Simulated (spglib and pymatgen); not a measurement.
Ti3Te4: a form to analyse

```
CELL_PARAMETERS angstrom
      7.28842    -1.94159     0.00000
      7.28842     1.94159     0.00000
     -3.35941     0.00000     6.19728
ATOMIC_POSITIONS crystal
  Ti 0.00000 0.00000 0.00000
  Ti 0.75075 0.75075 0.70385
  Ti 0.24925 0.24925 0.29615
  Te 0.63545 0.63545 0.96659
  Te 0.36455 0.36455 0.03341
  Te 0.10992 0.10992 0.45168
  Te 0.89008 0.89008 0.54832
```

Q: Give the reciprocal lattice vectors (with 2π) and the volume of the Brillouin zone.

A: rows in 1/Å:
```
 0.4310  -1.6180   0.2337
 0.4310   1.6180   0.2337
 0.0000   0.0000   1.0139
```

Zone volume 1.414 Å⁻³.

Q: Reduce the Γ-centred 12×12×8 Monkhorst–Pack mesh by symmetry and time reversal: how many points are left?

A: 320 of 1152.

Coordinates from mp-15669 of the Materials Project (computed, not measured). (spglib and pymatgen; tolerance 0.01 Å.)
